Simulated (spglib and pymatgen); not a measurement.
Space group P2₁/m (No. 11); a = 3.7848 Å, b = 9.8115 Å, c = 5.2848 Å, α = 90.00°, β = 105.73°, γ = 90.00°

```
atom  site  symmetry       x       y       z
----  ----  --------  ------  ------  ------
Cu      2c        -1  0.0000  0.0000  0.5000
W       2e         m  0.2081  0.7500  0.0274
O       4f         1  0.8796  0.1092  0.1982
O       2e         m  0.2653  0.2500  0.8982
F       4f         1  0.3327  0.6120  0.3483
```

List all atoms of the conventional cell.

14 atoms, in fractional coordinates:

| atom | x | y | z |
|---|---|---|---|
| Cu | 0.0000 | 0.0000 | 0.5000 |
| Cu | 0.0000 | 0.5000 | 0.5000 |
| W | 0.2081 | 0.7500 | 0.0274 |
| W | 0.7919 | 0.2500 | 0.9726 |
| O | 0.1204 | 0.6092 | 0.8018 |
| O | 0.1204 | 0.8908 | 0.8018 |
| O | 0.8796 | 0.1092 | 0.1982 |
| O | 0.8796 | 0.3908 | 0.1982 |
| O | 0.2653 | 0.2500 | 0.8982 |
| O | 0.7347 | 0.7500 | 0.1018 |
| F | 0.3327 | 0.6120 | 0.3483 |
| F | 0.3327 | 0.8880 | 0.3483 |
| F | 0.6673 | 0.1120 | 0.6517 |
| F | 0.6673 | 0.3880 | 0.6517 |

Coordinates from mp-555219 of the Materials Project (computed, not measured). (spglib and pymatgen; tolerance 0.01 Å.)
